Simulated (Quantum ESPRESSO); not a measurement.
Quantum ESPRESSO 7.5, DFT, PBE, plane waves, SSSP 1.1.2 efficiency PBE: rock-salt MgO, atoms displaced (Mg8O8), 16 atoms. Basis and mesh were picked for this test and aren't claimed converged.

```yaml
cell: 8.42, 4.21, 4.21 Å; 90, 90, 90°
distance_to_the_nearest_atom: 1.96 to 2.08 Å
task: scf
k mesh: 2×4×4
ecutwfc: 45 Ry
ecutrho: 360 Ry
occupations: fixed
conv_thr: 1.6e-08 Ry
tprnfor: true
tstress: false
k-point pools (-nk): 8
diagonalization: david (default)
k-points computed: 20
bands: 32
electrons: 64
G-vectors of the density: 116049
FFT grid: 100×50×50
```

Settings of this run: mixing_mode = TF, mixing_beta = 0.1, mixing_ndim = 8; 8 ranks.

```
SCF iteration  band solver's avg # of iterations (first pass)  estimated scf accuracy (Ry)
-------------  ----------------------------------------------  ---------------------------
1                                                         1.7                   3.29003570
2                                                         1.0                   2.25682033
3                                                         2.0                   0.17666550
4                                                         2.0                   0.21299990
5                                                         2.0                   0.00646402
6                                                         5.8                   0.01620379
7                                                         3.0                   0.11280818
8                                                         4.1                   0.01346450
9                                                         4.0                   0.03310501
10                                                        3.0                   0.00055252
11                                                        5.2                   0.00154232
12                                                        4.1                   0.04540108
13                                                        5.0                   0.00005785
14                                                        4.5                   0.00024824
15                                                        3.0                   0.00024106
16                                                        2.1                   0.00004427
17                                                        2.2                   0.00000261
18                                                        5.6                   0.00000064
19                                                        5.4                   0.00000093
20                                                        4.8                   0.00000210
21                                                        3.0                   0.00000009
22                                                        5.0                   0.00000005
23                                                        2.5                   0.00000002
24                                                        5.3                   0.00000005
25                                                        3.0                   0.00000005
26                                                        3.0                      5.7E-09
```

It converged after 26 SCF iterations.

### Question
Which change of one setting makes this cycle converge in far fewer steps?

### Answer
Several could match; the one computed here: mixing_beta = 0.7 (13 SCF iterations) or mixing_beta = 1 (14 SCF iterations), all else kept. The other changes of this size gave: mixing_beta = 0.4 (16); mixing_mode = plain (17); mixing_beta = 0.2 (19); mixing_mode = local-TF (24). The first change moves the result by: energy equal as printed, forces (largest component) 0.088 meV/Å. Counts are of single runs.
